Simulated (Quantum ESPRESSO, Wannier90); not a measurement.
**RbHO (P2₁/m): Wannier90 run**

Structure: Materials Project mp-643043, symmetrised, not relaxed again. Not found in the COD (Crystallography Open Database) copy used; not checked further. Level: LDA, no spin polarisation, no spin-orbit coupling; pw.x of Quantum ESPRESSO at 68 Ry with PseudoDojo potentials, 8×8×6 k-points, Wannier90. Density: 8×8×6 mesh, cold smearing 0.01 Ry.

```
begin unit_cell_cart
ang
    4.1723600000    0.0000000000    0.0000000000
    0.0000000000    4.1562000000    0.0000000000
   -1.4556800000    0.0000000000    5.7717220000
end unit_cell_cart
mp_grid = 8 8 6
```

**Question.** Which shells of neighbouring k-points and which b-vectors and weights does Wannier90 pick for this cell and mesh?

**Answer.** 
```
 *---------------------------------- K-MESH ----------------------------------*
 +----------------------------------------------------------------------------+
 |                    Distance to Nearest-Neighbour Shells                    |
 |                    ------------------------------------                    |
 |          Shell             Distance (Ang^-1)          Multiplicity         |
 |          -----             -----------------          ------------         |
 |             1                   0.181436                      2            |
 |             2                   0.188970                      2            |
 |             3                   0.194133                      2            |
 |             4                   0.231039                      2            |
 |             5                   0.261971                      4            |
 |             6                   0.270919                      4            |
 |             7                   0.296368                      2            |
 |             8                   0.298478                      4            |
       ... (lines left out)
 +----------------------------------------------------------------------------+
 | The b-vectors are chosen automatically                                     |
 | The following shells are used:                       1,  2,  3,  4         |
 +----------------------------------------------------------------------------+
 |                        Shell   # Nearest-Neighbours                        |
 |                        -----   --------------------                        |
 |                          1               2                                 |
 |                          2               2                                 |
 |                          3               2                                 |
 |                          4               2                                 |
 +----------------------------------------------------------------------------+
 | Completeness relation is fully satisfied [Eq. (B1), PRB 56, 12847 (1997)]  |
 +----------------------------------------------------------------------------+
 |                  b_k Vectors (Ang^-1) and Weights (Ang^2)                  |
 |                  ----------------------------------------                  |
 |            No.         b_k(x)      b_k(y)      b_k(z)        w_b           |
 |            ---        --------------------------------     --------        |
 |             1         0.000000    0.000000    0.181436    12.462635        |
 |             2         0.000000    0.000000   -0.181436    12.462635        |
 |             3         0.000000    0.188970    0.000000    14.001776        |
 |             4         0.000000   -0.188970    0.000000    14.001776        |
 |             5         0.188238    0.000000    0.047475    10.418551        |
 |             6        -0.188238    0.000000   -0.047475    10.418551        |
 |             7         0.188238    0.000000   -0.133960     3.692319        |
 |             8        -0.188238    0.000000    0.133960     3.692319        |
```
